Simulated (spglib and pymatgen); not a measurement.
Space group F-43m (No. 216); a = b = c = 6.906 Å, α = β = γ = 90.00°

```csv
atom,site,symmetry,x,y,z
Yb,4d,-43m,0.7500,0.7500,0.7500
Cd,4a,-43m,0.0000,0.0000,0.0000
Ni,16e,.3m,0.1249,0.1249,0.3751
```

All Ni atoms are moved by 0.15 Å along [001], the rest is kept.

Problem. What space group results, and how do the sites split?

Solution. Orthorhombic, point group mm2 (order 4, from 24), Pearson symbol oI12. Geometry alone; nothing is said of energy. Sites in one of the equivalent settings:

Space group Imm2 (No. 44); a = 4.8830 Å, b = 4.8830 Å, c = 6.9056 Å, α = 90.00°, β = 90.00°, γ = 90.00°

```json
[
 {"atom": "Yb", "site": "2b", "symmetry": "mm2", "x": "0.5000", "y": "0.0000", "z": "0.2500"},
 {"atom": "Cd", "site": "2a", "symmetry": "mm2", "x": "0.0000", "y": "0.0000", "z": "0.0000"},
 {"atom": "Ni", "site": "4c", "symmetry": ".m.", "x": "0.2499", "y": "0.0000", "z": "0.6032"},
 {"atom": "Ni", "site": "4d", "symmetry": "m..", "x": "0.0000", "y": "0.2499", "z": "0.3533"}
]
```

Structure: Materials Project mp-1077738, relaxed with DFT. By spglib and pymatgen, symprec 0.01 Å.
